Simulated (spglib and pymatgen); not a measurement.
CrNiPO$_{5}$ in C2/c

```cif
data_Cr4Ni4O20P4
_chemical_formula_sum 'Cr4 Ni4 P4 O20'
_space_group_name_H-M_alt 'C2/c'
_space_group_IT_number 15
_space_group_name_Hall '-C 2yc'
_cell_length_a 7.48142
_cell_length_b 7.49938
_cell_length_c 7.09702
_cell_angle_alpha 90.000
_cell_angle_beta 121.492
_cell_angle_gamma 90.000
loop_
_space_group_symop_operation_xyz
  'x, y, z'
  '-x, -y, -z'
  '-x, y, -z+1/2'
  'x, -y, z+1/2'
  'x+1/2, y+1/2, z'
  '-x+1/2, -y+1/2, -z'
  '-x+1/2, y+1/2, -z+1/2'
  'x+1/2, -y+1/2, z+1/2'
loop_
_atom_site_label
_atom_site_type_symbol
_atom_site_symmetry_multiplicity
_atom_site_Wyckoff_symbol
_atom_site_fract_x
_atom_site_fract_y
_atom_site_fract_z
_atom_site_occupancy
Cr1 Cr 4 d 0.25000 0.25000 0.50000 1
Ni1 Ni 4 b 0.00000 0.50000 0.00000 1
P1 P 4 e 0.00000 0.12275 0.75000 1
O1 O 4 e 0.00000 0.36396 0.25000 1
O2 O 8 f 0.06667 0.24541 0.62533 1
O3 O 8 f 0.31257 0.49715 0.10060 1
```

Question: What layers does a cut along (100) meet, and what is the surface unit cell?

Answer: Surface mesh 7.097 Å × 7.499 Å, angle 90.0°, area 53.22 Å². The stacking repeats (up to a lateral shift) every 3.190 Å. Layers (atoms within 0.1 Å grouped), per mesh:

```csv
layer,height (Å),atoms,gap to next (Å)
1,0.00,O2,0.40
2,0.40,Cr2,0.40
3,0.80,O2,0.77
4,1.57,O2,0.43
5,1.99,Ni2 O2 P2,0.43
6,2.42,O2,0.77
```

Coordinates from mp-1226272 of the Materials Project (computed, not measured). By spglib and pymatgen, symprec 0.01 Å.
